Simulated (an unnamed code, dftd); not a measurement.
Species: C$_{3}$H$_{8}$O, charge 0, singlet. C3H8O (propan-2-ol, SMILES CC(O)C).
B3LYP-D3(BJ)/def2-TZVP minimum from the unnamed code:
```
C
H 1 1.0990
O 1 1.4321 2 109.08
H 3 0.9632 1 108.59 2 64.90
C 1 1.5170 2 108.77 3 -115.69
H 5 1.0902 1 110.41 2 60.35
H 5 1.0911 6 108.64 1 121.46
H 5 1.0918 6 108.33 7 117.84
C 1 1.5228 2 108.86 3 121.37
H 9 1.0919 1 110.24 2 180.00
H 9 1.0921 10 108.60 1 121.71
H 9 1.0933 10 108.30 11 116.63
```

Quantity: enthalpy of formation at 298 K (by atomisation, with harmonic B3LYP-D3(BJ) thermal terms and the atoms' measured values of the G2/97 table; no spin-orbit terms), in kcal/mol. Radicals and triplets start from unrestricted determinants; spin-orbit coupling is neglected. Correlated methods leave the cores frozen. Rows without X2C or -DK are non-relativistic. CBS(X,Y): correlation extrapolated as X^-3, Hartree-Fock from the larger set. A bracket is a step between two methods taken in the basis named. Functionals run without relativity, which enters their misses. '+ core + X2C': CCSD(T) terms for core correlation (cc-pwCVTZ) and scalar relativity (cc-pVTZ-DK). Where a partner has so few electrons that a lower coupled-cluster level is exact, that level stands in.

Measured: -65.2 kcal/mol, -272.8 kJ/mol (Active Thermochemical Tables 1.112 (ions: stationary electron), as tabulated in the package chemicals); atomic spin-orbit terms, which the calculations lack, would raise the computed values.

Q: Rank these levels by their absolute error against that value, smallest first: CCSDT(Q)/cc-pVDZ (unnamed code); B3LYP-D4/def2-TZVPD (unnamed code + dftd4); HF/cc-pVDZ (unnamed code); MP2/cc-pVTZ (unnamed code); MP2/cc-pVDZ (unnamed code).

A: B3LYP-D4/def2-TZVPD (-62.3 kcal/mol, error 2.9), MP2/cc-pVTZ (-50.4 kcal/mol, error 14.8), MP2/cc-pVDZ (4.2 kcal/mol, error 69.4), CCSDT(Q)/cc-pVDZ (12.6 kcal/mol, error 77.8), HF/cc-pVDZ (235.2 kcal/mol, error 300.4)
